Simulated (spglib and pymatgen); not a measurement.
Space group Pnma (No. 62); a = 11.742 Å, b = 3.934 Å, c = 5.567 Å, α = β = γ = 90.00°

```tsv
atom	site	symmetry	x	y	z
Cu	4c	.m.	0.3322	0.2500	0.4118
As	4c	.m.	0.4846	0.2500	0.1402
Se	4c	.m.	0.1671	0.2500	0.1577
```

Question: Compute the powder pattern for Fe Kα radiation (λ = 1.93735 Å).

Answer: Simulated powder pattern, Fe Kα, λ = 1.93735 Å (kinematic, ideal powder, no thermal factors, no anomalous dispersion; the 30 strongest lines at most, above 1 %, up to 2θ = 90°):

```json
[
 {"2θ (°)": "27.75", "d (Å)": "4.040", "I/Imax (%)": "1.5", "hkl": "(201)"},
 {"2θ (°)": "35.10", "d (Å)": "3.213", "I/Imax (%)": "100", "hkl": "(011)"},
 {"2θ (°)": "35.22", "d (Å)": "3.202", "I/Imax (%)": "84", "hkl": "(301)"},
 {"2θ (°)": "43.81", "d (Å)": "2.597", "I/Imax (%)": "4.8", "hkl": "(401)"},
 {"2θ (°)": "48.63", "d (Å)": "2.353", "I/Imax (%)": "2.2", "hkl": "(410)"},
 {"2θ (°)": "54.40", "d (Å)": "2.119", "I/Imax (%)": "5.8", "hkl": "(212)"},
 {"2θ (°)": "59.00", "d (Å)": "1.967", "I/Imax (%)": "22", "hkl": "(020)"},
 {"2θ (°)": "59.07", "d (Å)": "1.965", "I/Imax (%)": "75", "hkl": "(312)"},
 {"2θ (°)": "59.34", "d (Å)": "1.957", "I/Imax (%)": "19", "hkl": "(600)"},
 {"2θ (°)": "61.45", "d (Å)": "1.896", "I/Imax (%)": "1.9", "hkl": "(511)"},
 {"2θ (°)": "65.24", "d (Å)": "1.797", "I/Imax (%)": "4.7", "hkl": "(412)"},
 {"2θ (°)": "66.38", "d (Å)": "1.769", "I/Imax (%)": "1.8", "hkl": "(203)"},
 {"2θ (°)": "67.13", "d (Å)": "1.752", "I/Imax (%)": "1.2", "hkl": "(610)"},
 {"2θ (°)": "70.50", "d (Å)": "1.678", "I/Imax (%)": "7.3", "hkl": "(013)"},
 {"2θ (°)": "70.58", "d (Å)": "1.677", "I/Imax (%)": "12", "hkl": "(303)"},
 {"2θ (°)": "70.61", "d (Å)": "1.676", "I/Imax (%)": "23", "hkl": "(321)"},
 {"2θ (°)": "70.84", "d (Å)": "1.671", "I/Imax (%)": "24", "hkl": "(611)"},
 {"2θ (°)": "71.33", "d (Å)": "1.661", "I/Imax (%)": "4.9", "hkl": "(113)"},
 {"2θ (°)": "76.31", "d (Å)": "1.568", "I/Imax (%)": "2.1", "hkl": "(421)"},
 {"2θ (°)": "84.79", "d (Å)": "1.437", "I/Imax (%)": "1.2", "hkl": "(702)"},
 {"2θ (°)": "88.21", "d (Å)": "1.392", "I/Imax (%)": "4.3", "hkl": "(004)"},
 {"2θ (°)": "88.57", "d (Å)": "1.387", "I/Imax (%)": "14", "hkl": "(620)"},
 {"2θ (°)": "88.99", "d (Å)": "1.382", "I/Imax (%)": "3.0", "hkl": "(104)"}
]
```

Structure: Materials Project mp-1102382, relaxed with DFT. By spglib and pymatgen, symprec 0.01 Å.
